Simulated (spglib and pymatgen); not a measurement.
# SrPd5: one structure

A powder of SrPd$_{5}$ is hexagonal.

Simulated powder pattern, Fe Kα, λ = 1.93735 Å (kinematic, ideal powder, no thermal factors, no anomalous dispersion; the 18 strongest lines at most, above 1 %, up to 2θ = 90°):

```tsv
2θ (°)	I/Imax (%)
23.79	35
35.18	12
41.83	18
48.68	29
49.65	100
52.46	33
55.77	50
58.38	6.0
66.09	4.1
69.24	8.4
72.08	3.1
74.37	17
76.38	3.2
82.08	24
89.16	3.8
```

What lattice and cell parameters give these lines?

Centring P, a = b = 5.427 Å, c = 4.383 Å, α = β = 90.00°, γ = 120.00°. Lines: 23.79° (1 0 -1 0), 35.18° (1 0 -1 1), 41.83° (1 1 -2 0), 48.68° (2 0 -2 0), 49.65° (1 1 -2 1), 52.46° (0002), 55.77° (2 0 -2 1), 58.38° (1 0 -1 2), 66.09° (2 1 -3 0), 69.24° (1 1 -2 2), 72.08° (2 1 -3 1), 74.37° (2 0 -2 2), 76.38° (3 0 -3 0), 82.08° (3 0 -3 1), 89.16° (2 1 -3 2). The structure behind the pattern has space group P6/mmm (No. 191); the lines alone need not fix it.

Coordinates from mp-1260 of the Materials Project (computed, not measured). By spglib and pymatgen, symprec 0.01 Å.
